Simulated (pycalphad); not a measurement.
Source of the numbers: pycalphad with the COST 507 light-alloy database (1999); pressure 1 atm. The data set is of 1999 and partly superseded. Amounts are mole fractions of atoms.

**Question.** Give the equilibrium state of Al-0.29Zn-6.7Sn (at.%) at 447 °C.

**Answer.** 
```
T = 720.00 K, P = 101325 Pa, N = 1 mol of atoms
G = -27420 J/mol, H = 12325 J/mol, S = 55.20 J/(mol K)  (SER reference)
chemical potentials (J/mol): Al -25919, Zn -59549, Sn -46862
phase             fraction      x(Al)      x(Zn)      x(Sn)
FCC_A1              0.9191     0.9967     0.0025   0.000822
LIQUID              0.0809     0.1737     0.0078     0.8186
```

**Question.** Give the equilibrium state of Al-0.29Zn-6.7Sn (at.%) at 147 °C.

**Answer.** 
```
T = 420.00 K, P = 101325 Pa, N = 1 mol of atoms
G = -13132 J/mol, H = 3142 J/mol, S = 38.75 J/(mol K)  (SER reference)
chemical potentials (J/mol): Al -12446, Zn -25551, Sn -22118
phase             fraction      x(Al)      x(Zn)      x(Sn)
FCC_A1              0.9328     0.9969     0.0031    3.7e-06
BCT_A5              0.0672     0.0031   0.000501     0.9964
```

FCC_A1 is fcc; BCT_A5 is bct (Sn).
